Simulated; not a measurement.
Species: Cr(CH3)4, charge 0, gas phase. Level: PBE0-D3(BJ)/def2-SVP // PBE-D3(BJ)/def2-SVP.  1 Ha = 627.51 kcal/mol.

```json
[
 {"state": "restricted singlet", "geometry": "restricted singlet", "total energy (Ha)": "-1203.31529", "<S²>": "0.00"},
 {"state": "broken-symmetry singlet", "geometry": "restricted singlet", "total energy (Ha)": "-1203.34096", "<S²>": "0.92"},
 {"state": "triplet", "geometry": "triplet", "total energy (Ha)": "-1203.38682", "<S²>": "2.14"}
]
```

How much does spin polarisation lower the singlet? Give singlet minus triplet from the broken-symmetry energy, then after Yamaguchi's approximate spin projection, and say which state lies lower.

Restricted minus broken-symmetry singlet: 16.1 kcal/mol. Broken-symmetry singlet minus triplet: 28.78 kcal/mol. The projection scales this by <S²>T / (<S²>T − <S²>BS) = 2.14 / 1.22 = 1.75, which gives 50.4 kcal/mol, so the triplet lies lower at this level. The projection assumes that the triplet alone contaminates the singlet, and the two geometries differ; the broken-symmetry state wasn't relaxed, which puts the singlet too high.
